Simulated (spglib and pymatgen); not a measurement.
Space group Fd-3m, origin choice 1 (No. 227); a = 10.3841 Å, b = 10.3841 Å, c = 10.3841 Å, α = 90.00°, β = 90.00°, γ = 90.00°

```json
[
 {"atom": "Rb", "site": "8a", "symmetry": "-43m", "x": "0.0000", "y": "0.0000", "z": "0.0000"},
 {"atom": "Te", "site": "16d", "symmetry": ".-3m", "x": "0.6250", "y": "0.6250", "z": "0.6250"},
 {"atom": "O", "site": "48f", "symmetry": "2.mm", "x": "0.0000", "y": "0.0000", "z": "0.3069"}
]
```

**Question.** Do the factor-group analysis of the Γ-point phonons.

**Answer.** Point group m-3m, 18 atoms in the primitive cell, 54 modes. Γ = A1g + Eg + 2T1g + 4T2g + 2A2u + 2Eu + 6T1u + 3T2u. Acoustic: T1u. IR active: 5T1u. Raman active: A1g + Eg + 4T2g. Silent: 2T1g + 2A2u + 2Eu + 3T2u. (Labels as in phonopy's character tables, standard setting.)

The structure is the DFT-relaxed one (GGA, GGA+U or r2SCAN) of Materials Project entry mp-38070. Analysis: spglib and pymatgen, 0.01 Å.
